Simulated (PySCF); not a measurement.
Gas-phase reaction: 2 CH3CN ⇌ N2 + 2 C2H3 (vinyl)

Energies from PySCF, thermal terms from the rigid-rotor harmonic-oscillator model, ideal gas at 1 bar. Table values come from the NASA 1993 polynomials. † marks an energy on the PBE0/def2-TZVP geometry and frequencies; other levels use their own. Open shells (unrestricted): C2H3 (vinyl) (multiplicity 2); the rest are closed-shell singlets. For this reaction the table lies outside the span of B3LYP, M06-2X, PBE0, r2SCAN, ωB97M-V, ωB97X-V in their largest bases here; which side is off was not settled. The table's entry may be an old estimate for CH3CN, C2H3 (vinyl) (not checked at source).

LDA/def2-TZVP† gives ΔH°(298 K) = 519.8 kJ.

Q: What does PBE0/def2-TZVP give, and where does the table lie?

A: PBE0/def2-TZVP: 440.2 kJ. Table: 470.6 kJ.
